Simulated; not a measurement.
Stretching the O3–H4 bond in BH3OSe (SMILES OB[SeH]) (multiplicity 1 held, fragments rigid). Energies count from the point at 0.963 Å.
Geometry at that point (charge 0, multiplicity 1):
```json
[
 {"atom": "B", "x (Å)": "-0.6377", "y (Å)": "0.6443", "z (Å)": "-0.8627"},
 {"atom": "H", "x (Å)": "-1.3256", "y (Å)": "0.1746", "z (Å)": "-1.7107"},
 {"atom": "O", "x (Å)": "-0.5168", "y (Å)": "1.9878", "z (Å)": "-0.8030"},
 {"atom": "H", "x (Å)": "0.0495", "y (Å)": "2.3262", "z (Å)": "-0.1015"},
 {"atom": "Se", "x (Å)": "0.2254", "y (Å)": "-0.6459", "z (Å)": "0.3345"},
 {"atom": "H", "x (Å)": "0.9366", "y (Å)": "0.3349", "z (Å)": "1.1763"}
]
```

Signs of static correlation in cc-pVTZ, with CASSCF(4,3), from runs.

| R (Å) | T1 of restricted CCSD | ⟨S²⟩ of UHF | largest double amplitude of restricted CCSD | weight of the CASSCF reference in MRCISD | CASSCF natural occupations |
|---|---|---|---|---|---|
| 0.770 | 0.013 | 0.000 | 0.037 | 0.883 | 2.00 1.99 0.01 |
| 0.867 | 0.014 | 0.000 | 0.036 | 0.882 | 2.00 1.99 0.01 |
| 0.963 | 0.014 | 0.000 | 0.034 | 0.881 | 2.00 1.98 0.02 |
| 1.059 | 0.014 | 0.000 | 0.033 | 0.880 | 2.00 1.97 0.03 |
| 1.156 | 0.015 | 0.000 | 0.034 | 0.880 | 2.00 1.96 0.04 |
| 1.300 | 0.016 | 0.000 | 0.034 | 0.879 | 2.00 1.93 0.07 |
| 1.444 | 0.017 | 0.291 | (withheld) | 0.878 | 2.00 1.89 0.11 |
| 1.685 | 0.020 | 0.753 | 0.086 | 0.878 | 2.00 1.77 0.23 |
| 1.926 | 0.025 | 0.911 | (withheld) | 0.878 | 2.00 1.60 0.40 |
| 2.215 | 0.030 | 0.978 | 0.341 | 0.878 | 2.00 1.40 0.60 |
| 2.600 | 0.035 | 1.005 | 0.515 | 0.878 | 2.00 1.22 0.78 |
| 3.082 | 0.039 | 1.013 | 0.649 | 0.879 | 2.00 1.10 0.90 |

Problem. Fill in the missing entries.

Solution. 
- 1.444, largest double amplitude of restricted CCSD: 0.062
- 1.926, largest double amplitude of restricted CCSD: 0.188

Doubts at one or more of the structures used: active orbitals that take no part (SC-NEVPT2 on CASSCF(4,3)/cc-pVTZ); a restricted determinant that unrestricted orbitals would lower (R-CCSD(T)/cc-pVTZ); other coupled-cluster roots lie near (R-CCSD(T)/cc-pVTZ); a spin-contaminated determinant (U-CCSD(T)/cc-pVTZ); T1 above 0.05 (U-CCSD(T)/cc-pVTZ); the program's own flag: other amplitudes (U-CCSD(T)/cc-pVTZ).
